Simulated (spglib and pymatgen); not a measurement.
SrSm2Nb2O9 in Cmc2₁

Space group Cmc2₁ (No. 36); a = 25.301 Å, b = 5.606 Å, c = 5.663 Å, α = β = γ = 90.00°

```json
[
 {"atom": "Sr", "site": "4a", "symmetry": "m..", "x": "0.0000", "y": "0.2478", "z": "0.1247"},
 {"atom": "Sm", "site": "8b", "symmetry": "1", "x": "0.2952", "y": "0.2844", "z": "0.4862"},
 {"atom": "Nb", "site": "8b", "symmetry": "1", "x": "0.4161", "y": "0.2537", "z": "0.1097"},
 {"atom": "O", "site": "4a", "symmetry": "m..", "x": "0.0000", "y": "0.6890", "z": "0.0834"},
 {"atom": "O", "site": "8b", "symmetry": "1", "x": "0.3452", "y": "0.3603", "z": "0.1127"},
 {"atom": "O", "site": "8b", "symmetry": "1", "x": "0.2411", "y": "0.4958", "z": "0.2445"},
 {"atom": "O", "site": "8b", "symmetry": "1", "x": "0.0642", "y": "0.0217", "z": "0.8633"},
 {"atom": "O", "site": "8b", "symmetry": "1", "x": "0.0905", "y": "0.4747", "z": "0.3147"}
]
```

**Question.** How many optical modes are there at Γ, of which symmetry, and which show in IR and Raman spectra?

**Answer.** Point group mm2, 28 atoms in the primitive cell, 84 modes. Γ = 22A1 + 20A2 + 20B1 + 22B2. Acoustic: A1 + B1 + B2. IR active: 21A1 + 19B1 + 21B2. Raman active: 21A1 + 20A2 + 19B1 + 21B2. Silent: none. (Labels as in phonopy's character tables, standard setting.)

The structure is the DFT-relaxed one (GGA, GGA+U or r2SCAN) of Materials Project entry mp-510544. Worked out with spglib and pymatgen to 0.01 Å.
